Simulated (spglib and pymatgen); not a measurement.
Space group P6/mmm (No. 191); a = b = 5.4553 Å, c = 7.6858 Å, α = β = 90.00°, γ = 120.00°

```
atom  site  symmetry       x       y       z
----  ----  --------  ------  ------  ------
Nd      1b     6/mmm  0.0000  0.0000  0.5000
Nd      1a     6/mmm  0.0000  0.0000  0.0000
B       2c      -6m2  0.3333  0.6667  0.0000
Pt      2d      -6m2  0.3333  0.6667  0.5000
Pt      6i       2mm  0.5000  0.5000  0.2003
```

In the conventional cell, repeated periodically, the Nd atom at (0.0000, 0.0000, 0.5000) of the first cell is replaced by Sc; no atom relaxes.

Which space group has the crystal after this change?

Hexagonal, point group 6/mmm (order 24, from 24), Pearson symbol hP12. Sites in one of the equivalent settings:

Space group P6/mmm (No. 191); a = b = 5.455 Å, c = 7.686 Å, α = β = 90.00°, γ = 120.00°

| atom | site | symmetry | x | y | z |
|---|---|---|---|---|---|
| Sc | 1b | 6/mmm | 0.0000 | 0.0000 | 0.5000 |
| Nd | 1a | 6/mmm | 0.0000 | 0.0000 | 0.0000 |
| B | 2c | -6m2 | 0.3333 | 0.6667 | 0.0000 |
| Pt | 2d | -6m2 | 0.3333 | 0.6667 | 0.5000 |
| Pt | 6i | 2mm | 0.5000 | 0.5000 | 0.2003 |

Coordinates from mp-1209829 of the Materials Project (computed, not measured). Worked out with spglib and pymatgen to 0.01 Å.
